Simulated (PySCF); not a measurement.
Gas-phase reaction: ZnCl2 + 2 C = Zn + 2 CCl

Energies from PySCF, thermal terms from the rigid-rotor harmonic-oscillator model, ideal gas at 1 bar. † marks an energy on the PBE0/def2-TZVP geometry and frequencies. MP2 and CCSD(T) freeze the core. Open shells (unrestricted): C (multiplicity 3), CCl (multiplicity 2); the rest are closed-shell singlets. Spin-orbit splitting is ignored; it lowers the true energy and changes the entropy of C, CCl. Zn: all electrons, no relativistic terms. MP2 isn't extrapolated to the basis-set limit. CCSD(T) isn't extrapolated to the basis-set limit.

M06-2X/def2-TZVP† gives ΔH°(298 K) = -159 kJ.

Q: What do MP2/def2-TZVPP†, CCSD(T)/def2-TZVPP†, PBE0/def2-SVP† give?

A: MP2/def2-TZVPP†: -128 kJ; CCSD(T)/def2-TZVPP†: -150 kJ; PBE0/def2-SVP†: -177 kJ. For scale, ΔH°(298 K) is -159 kJ at this level, -174 kJ at ωB97M-V/def2-TZVP†, and runs from -306 to 124 kJ over the 19 levels computed.
